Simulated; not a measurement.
**Worked example: self-consistent single point of Cs2InBiCl6 (Fm-3m, 10 atoms in the cell) in the unnamed code**

Method of the run: HSE06, default PAW files made with PBE (plane waves; the unnamed code).

The input file:

Input for the unnamed code:
```yaml
crystal:
  lattice:
    - [0.00000000, 5.82779700, 5.82779700]
    - [5.82779700, 0.00000000, 5.82779700]
    - [5.82779700, 5.82779700, 0.00000000]
  atoms:
    - { symbol: Cs, position: [0.75000000, 0.75000000, 0.75000000] }
    - { symbol: Cs, position: [0.25000000, 0.25000000, 0.25000000] }
    - { symbol: In, position: [0.50000000, 0.50000000, 0.50000000] }
    - { symbol: Bi, position: [0.00000000, 0.00000000, 0.00000000] }
    - { symbol: Cl, position: [0.76195000, 0.23805000, 0.23805000] }
    - { symbol: Cl, position: [0.23805000, 0.76195000, 0.76195000] }
    - { symbol: Cl, position: [0.23805000, 0.76195000, 0.23805000] }
    - { symbol: Cl, position: [0.76195000, 0.23805000, 0.76195000] }
    - { symbol: Cl, position: [0.23805000, 0.23805000, 0.76195000] }
    - { symbol: Cl, position: [0.76195000, 0.76195000, 0.23805000] }
basis:
  ecutwfc: 420.0
kpoints:
  mp_grid:
    grid: [3, 3, 3]
hamiltonian:
  xc: hse06
  pseudopotentials:
    kind: paw
scf:
  occupations:
    method: fixed
output:
  forces: true
  eigenvalues: true
  stress: true
```

Output, abridged:

```
WARN output.stress: scf.convergence.dr2_threshold = 1e-7 eV (the SCF's general default) is looser than the 1e-9 eV advised for a printed stress (1e-10 eV for …
WARN output.stress: scf.exx.energy_threshold = 1e-6 eV is looser than the 1e-7 eV advised for a stress under a hybrid functional (1e-8 eV for each atom of the …
WARN dft: RAYON_NUM_THREADS=1 ignored (pool sized by the plan → 1); use --threads N
Pseudopotentials: kind: paw
Pseudopotential: Cs, paw, valence charge 9
Pseudopotential: In, paw, valence charge 13
Pseudopotential: Bi, paw, valence charge 15
Pseudopotential: Cl, paw, valence charge 7
davidson cushion auto → on  (no smearing: the cushion is to keep the highest requested band from converging to the state above it …
exact exchange is computed by density-matrix convolution in blocks of its matrices' elements, because memory is short …
Crystal: 10 atoms, lattice volume = 395.861 Å³
Basis set: ecut = 420 eV, 7799 PW (Γ), exchange–correlation on 120×120×120 points (8 copies of the dense FFT grid, shifted against one another)
Bands: 54, of which v1, the nominal top of the filled ones, is band 44 counted from 1 (43 counted from 0)
Symmetry: 48 space group operations
Space group: Fm-3m (ITA 225), of the structure as read, at distance tolerance 7.3e-5 Å
k-points: 4 of 27
PAW frozen core: Cs, regenerated for the run's functional, and the local potential with it
PAW frozen core: In, regenerated for the run's functional, and the local potential with it
PAW frozen core: Bi, regenerated for the run's functional, and the local potential with it
PAW frozen core: Cl, regenerated for the run's functional, and the local potential with it
Initial density: superposition of atomic densities (neutral atoms: chi_scale 0, normalization atom), corrected by the library's trained network
Initial wavefunctions: pseudopotential atomic-orbital guess
Eigensolver: davidson
Functional: x = pbe(κ = 0.804, μ = 0.2195149727645171), c = pbe(β = 0.06672455060314922), warm-up for x = pbe(κ = 0.804, μ = 0.2195149727645171) + 0.25 (exact − pbe) at short range (hse, ω = 0.20786987370883472 Å⁻¹), c = pbe(β = [...]
   [... inner SCF lines left out ...]
SCF 1 stopped early in 4 iterations: F = -35827.127281 eV  dr2 = 6.47e-6
Functional: x = pbe(κ = 0.804, μ = 0.2195149727645171) + 0.25 (exact − pbe) at short range (hse, ω = 0.20786987370883472 Å⁻¹), c = pbe(β = 0.06672455060314922); HSE06 as pw.x's `hse` composes it (authors' and Libxc's form: `xc: wpbeh`)
Exchange kernel: α = 0.2500, screened, ω = 0.2079 Å⁻¹, Wigner–Seitz truncation, v(0) = 1046.7414 eV·Å³, q-mesh 3×3×3, nearest image of the exchange supercell L = 24.73 Å, pair-density grid 32×32×32, without the augmentation charges, whose exchange [...]
SCF 2 stopped early in 6 iterations: F = -35848.567753 eV  dr2 = 2.65e-6
hybrid outer 1: dexx = +1.631e-2 eV, tail = 3.93e-5 eV
Exchange kernel: α = 0.2500, screened, ω = 0.2079 Å⁻¹, Wigner–Seitz truncation, v(0) = 1046.7414 eV·Å³, q-mesh 3×3×3, nearest image of the exchange supercell L = 24.73 Å, pair-density grid 32×32×32, without the augmentation charges, whose exchange [...]
SCF 3 converged in 5 iterations: F = -35848.567441 eV  dr2 = 5.60e-10
hybrid outer 2: dexx = +4.938e-7 eV, tail = 1.03e-8 eV, Δε = 2.37e-3 eV (about 4.74e-5 eV left of the loop's levels), ΔF = 2.43e-4 eV/Å (tail 2.47e-4)
solve of the band table under the exchange operator …
hybrid SCF converged: 2 outer / 11 inner (+4 warm-up), last move |dexx| = 4.94e-7 eV, tail = 1.03e-8 eV
Stability not checked (fock_operator)
Free energy (F): -35848.567441 eV
Frozen-core exchange: fock
Harris-Foulkes:  -35848.567441 eV  (|F-HF|=4.37e-11)
Internal energy: -35848.567441 eV  (E = F + TS)
E sigma→0 (E₀):  -35848.567441 eV
Fermi energy:    2.813729 eV
--- Per-component energies (eV) ---
  E_band       = -728.783195
  E_kinetic    = 1781.963590
  E_local      = -6224.088359  (includes V_loc(G=0)·N_el)
  E_nonlocal   = 1160.867582
  E_hartree    = 2258.264103
  E_xc         = -1088.555608
  E_vxc        = -980.818055  (∫ρ·V_xc dr)
  E_exx        = -190.187991  (= α·E_x^exact, valence–valence)
  E_paw        = -29002.700509  (= ΣΔE_a)
  E_vpaw       = -602.860125  (= ΣTr[D̂ρ^β])
  E_aug_tail   = 0.000145  (compensation charges beyond the density's cutoff)
  E_ewald      = -4543.810571
  E_core_change = -0.319821  (= ΣΔE_core)
  E_smearing   = -0.000000  (= −TS)
  E_closure    = -0.000000  (closes the sum)
  Σ components = -35848.567441   (vs F -35848.567441, Δ=0.00e0)
--- Forces (eV/Å), atoms counted from 1 ---
  atom   1  Cs     0.00000000     0.00000000    -0.00000000
  atom   2  Cs     0.00000000    -0.00000000    -0.00000000
  atom   3  In     0.00000000    -0.00000000    -0.00000000
  atom   4  Bi    -0.00000000    -0.00000000    -0.00000000
  atom   5  Cl    -0.34996403     0.00000000     0.00000000
  atom   6  Cl     0.34996403    -0.00000000    -0.00000000
  atom   7  Cl     0.00000000    -0.34996403     0.00000000
  atom   8  Cl     0.00000000     0.34996403     0.00000000
  atom   9  Cl     0.00000000     0.00000000    -0.34996403
  atom  10  Cl     0.00000000     0.00000000     0.34996403
  max |Σ_I F_I| component: 1.01e-16 eV/Å
--- Stress (GPa, compression-positive) ---
       -1.300009       0.000000       0.000000
        0.000000      -1.300009       0.000000
        0.000000       0.000000      -1.300009
  P = ⅓ Tr σ = -1.3000 GPa (-13.000 kbar)
  The stress holds the Pulay correction. Without it, at fixed plane waves, as pw.x and ABINIT print it: P = -1.3063 GPa
--- Band table (eV) ---
  k-point 0: bands = ["-22.9927", "-22.9927", "-22.9502", "-22.9502", "-22.9502", "-20.5826", "-20.5794", "-14.1807", "-13.6736", "-13.6736", "-13.6736", "-13.5728", "-13.5728", "-12.6984", "-12.6984", "-12.6984", "-12.6250", "-12.6250", "-8.8331", [...]
  k-point 1: bands = ["-22.9927", "-22.9927", "-22.9502", "-22.9502", "-22.9502", "-20.5817", "-20.5801", "-14.1478", "-13.7216", "-13.7073", "-13.7073", "-13.5287", "-13.5287", "-12.6984", "-12.6984", "-12.6984", "-12.6387", "-12.6387", "-8.7828", [...]
  k-point 2: bands = ["-22.9927", "-22.9927", "-22.9502", "-22.9502", "-22.9502", "-20.5817", "-20.5801", "-14.1550", "-13.7140", "-13.6760", "-13.6760", "-13.5718", "-13.5475", "-12.6984", "-12.6984", "-12.6984", "-12.6637", "-12.6249", "-8.7620", [...]
  k-point 3: bands = ["-22.9927", "-22.9927", "-22.9502", "-22.9502", "-22.9502", "-20.5809", "-20.5809", "-14.1431", "-13.7211", "-13.7081", "-13.6760", "-13.5618", "-13.5286", "-12.6984", "-12.6984", "-12.6984", "-12.6586", "-12.6387", "-8.7450", [...]
```

The run converged, with 15 iterations in all over 3 SCF loops.

The starting cell comes from a database of computed structures (which also holds hypothetical and non-ambient phases and stackings), without a prior relaxation at this level. Its lattice was rescaled by a random factor within 2.5 % of one. Spin-orbit coupling is off. The unnamed code's pressure includes its estimate of the finite-basis (Pulay) stress.

Cost on one core of a shared machine: roughly 7 min.
